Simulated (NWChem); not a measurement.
Species: CH₆O₂Sn; SMILES [CH3][SnH]([OH])[OH]

```xyz
10

Sn    -0.0011     0.0243    -0.2442
C      0.1003    -1.9694     0.4750
O     -1.6601     0.7703     0.5590
O      1.5715     0.9373     0.5604
H     -0.0164     0.3457    -1.9359
H      0.1413    -2.6911    -0.3514
H     -0.7918    -2.1566     1.0878
H      1.0025    -2.0627     1.0946
H     -1.8692     1.6616     0.2600
H      1.6959     1.8407     0.2505
```
Atoms are numbered in this order, from 1.

Computed with NWChem. Structure relaxed at the PBE0/def2-SVP level. No frequency run checked for a minimum. def2 effective core potentials on Sn; no spin-orbit coupling. Level M06-2X/def2-SVP: energy and gradient on several grids; changes count from the extra-fine grid, which is no exact limit either.

```tsv
grid	size of the energy change (μHa)	largest change of a gradient component (μHa/bohr)	time, medium = 1 (rough)
xcoarse	7000	10000	about 1
coarse	1000	1000	about 1
medium	50	200	about 1
fine	< 10	70	about 1
xfine	< 10	< 30	2
```
